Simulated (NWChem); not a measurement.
Species: CH3ClO3Si; SMILES O[Si]1(Cl)OCO1

```xyz
9

O      1.8833    -0.4248     0.0000
Si     0.3016    -0.0346     0.0000
Cl    -0.6795    -1.8093     0.0000
O     -0.2486     1.1065    -1.1006
C     -0.6886     1.8931     0.0000
O     -0.2486     1.1065     1.1006
H      2.5132     0.3036     0.0000
H     -0.2048     2.8859     0.0000
H     -1.7873     2.0017     0.0000
```
Atoms are numbered in this order, from 1.

Program: NWChem. Pople sets run with spherical d functions. All runs use the structure optimised with PBE0/def2-SVP. Vzz is the largest principal value of the second derivative of the potential at the nucleus (NWChem prints the opposite sign); η is the asymmetry. Non-relativistic.

```tsv
level	Vzz O1 (a.u.)	η O1	Vzz Cl3 (a.u.)	η Cl3	Vzz O6 (a.u.)	η O6	relative time
CAM-B3LYP/def2-SVP	1.390	0.46	2.065	0.11	1.478	0.62	4
Hartree-Fock/6-31G*	1.398	0.51	2.096	0.12	1.496	0.65	1
Hartree-Fock/def2-TZVP	1.417	0.46	2.169	0.15	1.563	0.60	4
```

Relative times are rough (shared machine, one core).
